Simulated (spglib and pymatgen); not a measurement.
Space group P-31c (No. 163); a = 5.075 Å, b = 5.075 Å, c = 9.246 Å, α = 90.00°, β = 90.00°, γ = 120.00°

```json
[
 {"atom": "Li", "site": "2c", "symmetry": "3.2", "x": "0.3333", "y": "0.6667", "z": "0.2500"},
 {"atom": "Al", "site": "2d", "symmetry": "3.2", "x": "0.6667", "y": "0.3333", "z": "0.2500"},
 {"atom": "Pd", "site": "2b", "symmetry": "-3..", "x": "0.0000", "y": "0.0000", "z": "0.0000"},
 {"atom": "F", "site": "12i", "symmetry": "1", "x": "0.3725", "y": "0.0293", "z": "0.3609"}
]
```

Question: Generate every atomic position in the conventional cell.

Answer: 18 atoms, in fractional coordinates:

```
atom       x       y       z
----  ------  ------  ------
Li    0.3333  0.6667  0.2500
Li    0.6667  0.3333  0.7500
Al    0.3333  0.6667  0.7500
Al    0.6667  0.3333  0.2500
Pd    0.0000  0.0000  0.0000
Pd    0.0000  0.0000  0.5000
F     0.0293  0.3725  0.8609
F     0.0293  0.6568  0.6391
F     0.3432  0.3725  0.6391
F     0.3432  0.9707  0.8609
F     0.3725  0.0293  0.3609
F     0.3725  0.3432  0.1391
F     0.6275  0.6568  0.8609
F     0.6275  0.9707  0.6391
F     0.6568  0.0293  0.1391
F     0.6568  0.6275  0.3609
F     0.9707  0.3432  0.3609
F     0.9707  0.6275  0.1391
```

Structure: Materials Project mp-9055, relaxed with DFT. Analysis: spglib and pymatgen, 0.01 Å.
